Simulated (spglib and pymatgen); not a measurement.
Space group P4/mbm (No. 127); a = b = 8.449 Å, c = 15.063 Å, α = β = γ = 90.00°

| atom | site | symmetry | x | y | z |
|---|---|---|---|---|---|
| Tl | 4e | 4.. | 0.0000 | 0.0000 | 0.3793 |
| Tl | 4e | 4.. | 0.0000 | 0.0000 | 0.1221 |
| Ge | 4f | 2.mm | 0.0000 | 0.5000 | 0.3816 |
| Te | 4g | m.2m | 0.1862 | 0.3138 | 0.0000 |
| Te | 4h | m.2m | 0.3351 | 0.1649 | 0.5000 |
| Te | 4f | 2.mm | 0.0000 | 0.5000 | 0.1280 |
| Te | 8k | ..m | 0.1767 | 0.3233 | 0.2808 |

All Tl atoms are moved by 0.15 Å along [001], the rest is kept.

Question: What space group results, and how do the sites split?

Answer: Tetragonal, point group 4mm (order 8, from 16), Pearson symbol tP32. Geometry alone; nothing is said of energy. Sites in one of the equivalent settings:

Space group P4bm (No. 100); a = 8.449 Å, b = 8.449 Å, c = 15.063 Å, α = 90.00°, β = 90.00°, γ = 90.00°

```json
[
 {"atom": "Tl", "site": "2a", "symmetry": "4..", "x": "0.0000", "y": "0.0000", "z": "0.6306"},
 {"atom": "Tl", "site": "2a", "symmetry": "4..", "x": "0.0000", "y": "0.0000", "z": "0.3893"},
 {"atom": "Tl", "site": "2a", "symmetry": "4..", "x": "0.0000", "y": "0.0000", "z": "0.8878"},
 {"atom": "Tl", "site": "2a", "symmetry": "4..", "x": "0.0000", "y": "0.0000", "z": "0.1321"},
 {"atom": "Ge", "site": "2b", "symmetry": "2.mm", "x": "0.0000", "y": "0.5000", "z": "0.3816"},
 {"atom": "Ge", "site": "2b", "symmetry": "2.mm", "x": "0.0000", "y": "0.5000", "z": "0.6184"},
 {"atom": "Te", "site": "4c", "symmetry": "..m", "x": "0.1862", "y": "0.3138", "z": "0.0000"},
 {"atom": "Te", "site": "4c", "symmetry": "..m", "x": "0.3351", "y": "0.1649", "z": "0.5000"},
 {"atom": "Te", "site": "2b", "symmetry": "2.mm", "x": "0.0000", "y": "0.5000", "z": "0.1280"},
 {"atom": "Te", "site": "2b", "symmetry": "2.mm", "x": "0.0000", "y": "0.5000", "z": "0.8720"},
 {"atom": "Te", "site": "4c", "symmetry": "..m", "x": "0.1767", "y": "0.3233", "z": "0.7192"},
 {"atom": "Te", "site": "4c", "symmetry": "..m", "x": "0.1767", "y": "0.3233", "z": "0.2808"}
]
```

Structure: Materials Project mp-28639, relaxed with DFT. Worked out with spglib and pymatgen to 0.01 Å.
